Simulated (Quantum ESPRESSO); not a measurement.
# Worked example: self-consistent single point of AgCl (Fm-3m, 2 atoms in the cell) in Quantum ESPRESSO

Level of theory: PBE, GBRV 1.5 ultrasoft (PBE) pseudopotentials (plane waves; Quantum ESPRESSO).

Input:

```fortran
&CONTROL
  calculation = 'scf',
  prefix = 'agcl',
  outdir = './tmp/',
  pseudo_dir = './',
  tprnfor = .true.,
  tstress = .true.,
/
&SYSTEM
  ibrav = 2,
  A = 5.522250000,
  nat = 2,
  ntyp = 2,
  ecutwfc = 40,
  ecutrho = 320,
  occupations = 'smearing',
  smearing = 'fd',
  degauss = 0.00147,
/
&ELECTRONS
  conv_thr = 1.0d-9,
  mixing_beta = 0.3,
/
ATOMIC_SPECIES
Ag   107.8682  ag_pbe_v1.4.uspp.F.UPF
Cl    35.4500  cl_pbe_v1.4.uspp.F.UPF
ATOMIC_POSITIONS {angstrom}
Ag    0.000000000    0.000000000    0.000000000
Cl   -2.761125000    2.761125000    2.761125000
K_POINTS {automatic}
8 8 8  0 0 0
```

Output, abridged:

```
     G-vector sticks info
     --------------------
     sticks:   dense  smooth     PW     G-vecs:    dense   smooth      PW
     Sum        1189     595    187                27317     9721    1687

     bravais-lattice index     =            2
     lattice parameter (alat)  =      10.4355  a.u.
     unit-cell volume          =     284.1089 (a.u.)^3
     number of atoms/cell      =            2
     number of atomic types    =            2
     number of electrons       =        26.00
     number of Kohn-Sham states=           17
     kinetic-energy cutoff     =      40.0000  Ry
     charge density cutoff     =     320.0000  Ry
     scf convergence threshold =      1.0E-09
     mixing beta               =       0.3000
     number of iterations used =            8  plain     mixing
     Exchange-correlation=  SLA  PW   PBX  PBC
                           (   1   4   3   4   0   0   0)

     crystal axes: (cart. coord. in units of alat)
               a(1) = (  -0.500000   0.000000   0.500000 )
               a(2) = (   0.000000   0.500000   0.500000 )
               a(3) = (  -0.500000   0.500000   0.000000 )

     reciprocal axes: (cart. coord. in units 2 pi/alat)
               b(1) = ( -1.000000 -1.000000  1.000000 )
               b(2) = (  1.000000  1.000000  1.000000 )
               b(3) = ( -1.000000  1.000000 -1.000000 )

     ./ag_pbe_v1.4.uspp.F.UPF
     Pseudo is Ultrasoft + core correction, Zval = 19.0
     Using radial grid of  887 points,  6 beta functions with:
     Q(r) pseudized with  6 coefficients,  rinner =    1.300   1.300   1.300
                                                       1.300   1.300

     ./cl_pbe_v1.4.uspp.F.UPF
     Pseudo is Ultrasoft + core correction, Zval =  7.0
     Using radial grid of  909 points,  6 beta functions with:
     Q(r) pseudized with  8 coefficients,  rinner =    1.300   1.300   1.300
                                                       1.300   1.300

     atomic species   valence    mass     pseudopotential
     Ag               19.00   107.86820     Ag( 1.00)
     Cl                7.00    35.45000     Cl( 1.00)

     48 Sym. Ops., with inversion, found

   Cartesian axes

     site n.     atom                  positions (alat units)
         1        Ag     tau(   1) = (   0.0000000   0.0000000   0.0000000  )
         2        Cl     tau(   2) = (  -0.5000000   0.5000000   0.5000000  )

     number of k points=    29  Fermi-Dirac smearing, width (Ry)=  0.0015
                       cart. coord. in units 2pi/alat
        k(    1) = (   0.0000000   0.0000000   0.0000000), wk =   0.0039062
        k(    2) = (  -0.1250000   0.1250000  -0.1250000), wk =   0.0312500
        k(    3) = (  -0.2500000   0.2500000  -0.2500000), wk =   0.0312500
   [... 26 lines left out ...]

     Dense  grid:    27317 G-vectors     FFT dimensions: (  45,  45,  45)

     Smooth grid:     9721 G-vectors     FFT dimensions: (  30,  30,  30)

     Initial potential from superposition of free atoms

     starting charge      25.4999, renormalised to      26.0000

     negative rho (up, down):  1.525E-02 0.000E+00

     Self-consistent Calculation

     iteration #  1     ecut=    40.00 Ry     beta= 0.30
     Davidson diagonalization with overlap
     ethr =  1.00E-02,  avg # of iterations =  4.0

     negative rho (up, down):  1.524E-02 0.000E+00

     total energy              =    -328.81904690 Ry
     estimated scf accuracy    <       0.72420624 Ry

     iteration #  2     ecut=    40.00 Ry     beta= 0.30
     Davidson diagonalization with overlap
     ethr =  2.79E-03,  avg # of iterations =  2.1

     negative rho (up, down):  1.496E-02 0.000E+00

     total energy              =    -328.97374284 Ry
     estimated scf accuracy    <       0.00523234 Ry

     iteration #  3     ecut=    40.00 Ry     beta= 0.30
     Davidson diagonalization with overlap
     ethr =  2.01E-05,  avg # of iterations =  3.3

     negative rho (up, down):  1.443E-02 0.000E+00

     total energy              =    -328.97355947 Ry
     estimated scf accuracy    <       0.00222296 Ry

   [... 6 blocks of this kind left out ...]

     iteration # 10     ecut=    40.00 Ry     beta= 0.30
     Davidson diagonalization with overlap
     ethr =  1.28E-10,  avg # of iterations =  2.0

     negative rho (up, down):  1.441E-02 0.000E+00

     total energy              =    -328.97379508 Ry
     estimated scf accuracy    <          2.9E-09 Ry

     iteration # 11     ecut=    40.00 Ry     beta= 0.30
     Davidson diagonalization with overlap
     ethr =  1.12E-11,  avg # of iterations =  1.3

     negative rho (up, down):  1.441E-02 0.000E+00

     End of self-consistent calculation

          k = 0.0000 0.0000 0.0000 (  1243 PWs)   bands (ev):

   -81.4452 -44.9674 -44.9674 -44.9674  -6.8880   5.8493   5.8493   5.8493
     5.8914   5.8914   5.9767   5.9767   5.9767   9.2532  19.0409  19.0409
    19.0409

          k =-0.1250 0.1250-0.1250 (  1224 PWs)   bands (ev):

   -81.4452 -44.9674 -44.9673 -44.9673  -6.8256   5.1302   5.1889   5.1889
     5.9055   5.9055   6.1452   6.7492   6.7492   9.9729  17.7563  18.7499
    18.7499

   [... 27 blocks of this kind left out ...]

     the Fermi energy is     8.8109 ev

!    total energy              =    -328.97379509 Ry
     estimated scf accuracy    <          9.0E-10 Ry
     smearing contrib. (-TS)   =      -0.00000000 Ry
     internal energy E=F+TS    =    -328.97379509 Ry

     The total energy is F=E-TS. E is the sum of the following terms:
     one-electron contribution =    -183.78421681 Ry
     hartree contribution      =     101.21417188 Ry
     xc contribution           =     -38.49286306 Ry
     ewald contribution        =    -207.91088709 Ry

     convergence has been achieved in  11 iterations

     negative rho (up, down):  1.441E-02 0.000E+00

     Forces acting on atoms (cartesian axes, Ry/au):

     atom    1 type  1   force =    -0.00000000   -0.00000000    0.00000000
     atom    2 type  2   force =     0.00000000    0.00000000    0.00000000

     Total force =     0.000000     Total SCF correction =     0.000000

     negative rho (up, down):  1.441E-02 0.000E+00
          total   stress  (Ry/bohr**3)                   (kbar)     P=       15.98
   0.00010866   0.00000000   0.00000000           15.98        0.00        0.00
   0.00000000   0.00010866   0.00000000            0.00       15.98        0.00
   0.00000000   0.00000000   0.00010866            0.00        0.00       15.98

   JOB DONE.
```

The run converged in 11 iterations.

The starting cell has typed, rounded lattice constants, without a prior relaxation at this level. Its lattice was rescaled by up to half a per cent.
